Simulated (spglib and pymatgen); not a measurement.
# Pb4SeBr6 in Imm2

```cif
data_Br12Pb8Se2
_chemical_formula_sum 'Pb8 Se2 Br12'
_space_group_name_H-M_alt 'Imm2'
_space_group_IT_number 44
_space_group_name_Hall 'I 2 -2'
_cell_length_a 4.37446
_cell_length_b 16.04616
_cell_length_c 10.17223
_cell_angle_alpha 90.000
_cell_angle_beta 90.000
_cell_angle_gamma 90.000
loop_
_atom_site_label
_atom_site_type_symbol
_atom_site_symmetry_multiplicity
_atom_site_Wyckoff_symbol
_atom_site_fract_x
_atom_site_fract_y
_atom_site_fract_z
_atom_site_occupancy
Pb1 Pb 2 b 0.00000 0.50000 0.00776 1
Pb2 Pb 4 d 0.00000 0.25941 0.22560 1
Pb3 Pb 2 a 0.00000 0.00000 0.96436 1
Se1 Se 2 b 0.00000 0.50000 0.28670 1
Br1 Br 4 d 0.00000 0.13605 0.53598 1
Br2 Br 4 d 0.50000 0.12241 0.21014 1
Br3 Br 4 d 0.00000 0.19151 0.92552 1
```

How many optical modes are there at Γ, of which symmetry, and which show in IR and Raman spectra?

Point group mm2, 11 atoms in the primitive cell, 33 modes. Γ = 11A1 + 4A2 + 7B1 + 11B2. Acoustic: A1 + B1 + B2. IR active: 10A1 + 6B1 + 10B2. Raman active: 10A1 + 4A2 + 6B1 + 10B2. Silent: none. (Labels as in phonopy's character tables, standard setting.)

Can this crystal be polar, piezoelectric or chiral, and how many independent tensor components has it?


- Point group: mm2
- Centre of inversion: no
- Chiral (Sohncke) group: no
- Spontaneous polarisation: allowed, components z
- Dielectric tensor: 3 independent; non-zero ε11, ε22, ε33
- Piezoelectric tensor: 5 independent; non-zero d15, d24, d31, d32, d33
- Elastic tensor: 9 independent; non-zero C11, C12, C13, C22, C23, C33, C44, C55, C66

(Cartesian frame: a along x, b in the xy plane; Voigt indices.)

Coordinates from mp-655489 of the Materials Project (computed, not measured). By spglib and pymatgen, symprec 0.01 Å.
